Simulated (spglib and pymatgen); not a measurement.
# Lu₆WO₁₂: a form to analyse

```
Lu6WO12
1.0
    4.76398     2.75049     3.01736
   -4.76398     2.75049     3.01736
    0.00000    -5.50097     3.01736
Lu W O
6 1 12
Direct
  0.68001   0.38931   0.85608
  0.31999   0.61069   0.14392
  0.85608   0.68001   0.38931
  0.14392   0.31999   0.61069
  0.38931   0.85608   0.68001
  0.61069   0.14392   0.31999
  0.00000   0.00000   0.00000
  0.08258   0.30073   0.96372
  0.91742   0.69927   0.03628
  0.96372   0.08258   0.30073
  0.03628   0.91742   0.69927
  0.30073   0.96372   0.08258
  0.69927   0.03628   0.91742
  0.41099   0.57270   0.82258
  0.58901   0.42730   0.17742
  0.82258   0.41099   0.57270
  0.17742   0.58901   0.42730
  0.57270   0.82258   0.41099
  0.42730   0.17742   0.58901
```

Problem. Give the reciprocal lattice vectors (with 2π) and the volume of the Brillouin zone.

Solution. rows in 1/Å:
```
 0.6594   0.3807   0.6941
-0.6594   0.3807   0.6941
 0.0000  -0.7615   0.6941
```

Zone volume 1.046 Å⁻³.

Problem. Reduce the Γ-centred 4×4×4 Monkhorst–Pack mesh by symmetry and time reversal: how many points are left?

Solution. 14 of 64.

Problem. Which high-symmetry points and path would a band plot use?

Solution. Several could match; the one computed here: the path of Hinuma et al. (seekpath, lattice type hR2): Γ–L, L–T, T–P_0, P_2–Γ, Γ–F.

| point | k1 | k2 | k3 |
|---|---|---|---|
| Γ | 0.0000 | 0.0000 | 0.0000 |
| L | 0.5000 | 0.0000 | 0.0000 |
| T | 0.5000 | -0.5000 | 0.5000 |
| P_0 | 0.3672 | -0.6328 | 0.3672 |
| P_2 | 0.3672 | 0.3672 | 0.3672 |
| F | 0.5000 | -0.5000 | 0.0000 |

Coordinates from mp-756479 of the Materials Project (computed, not measured). By spglib and pymatgen, symprec 0.01 Å.
